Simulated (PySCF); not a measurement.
Gas-phase reaction: Ti(OH)₄ = TiO₂ + O₂ + 4 H

Energies from PySCF, thermal terms from the rigid-rotor harmonic-oscillator model, ideal gas at 1 bar. † marks an energy on the PBE0/def2-TZVP geometry and frequencies; other levels use their own. MP2 freezes the core. 6-31G* has spherical d functions here. Open shells (unrestricted): O₂ (multiplicity 3), H (multiplicity 2); the rest are closed-shell singlets. B3LYP is the form with VWN-RPA correlation. Ti(OH)₄: computed as isolated molecules; such fragments, hydroxides, amides, oligomers or adducts are transient or little studied in the gas. MP2 isn't extrapolated to the basis-set limit.

```json
[
 {"level": "B3LYP/6-31G*", "ΔH°(298 K), kJ": "1754"},
 {"level": "MP2/def2-TZVPP†", "ΔH°(298 K), kJ": "1725"},
 {"level": "PBE/def2-TZVP†", "ΔH°(298 K), kJ": "(withheld)"},
 {"level": "r2SCAN/def2-TZVP†", "ΔH°(298 K), kJ": "1788"},
 {"level": "LDA/def2-TZVP†", "ΔH°(298 K), kJ": "(withheld)"}
]
```

**Question.** What belongs in the gaps?

**Answer.** 
- PBE/def2-TZVP†, ΔH°(298 K), kJ: 1723
- LDA/def2-TZVP†, ΔH°(298 K), kJ: 1933
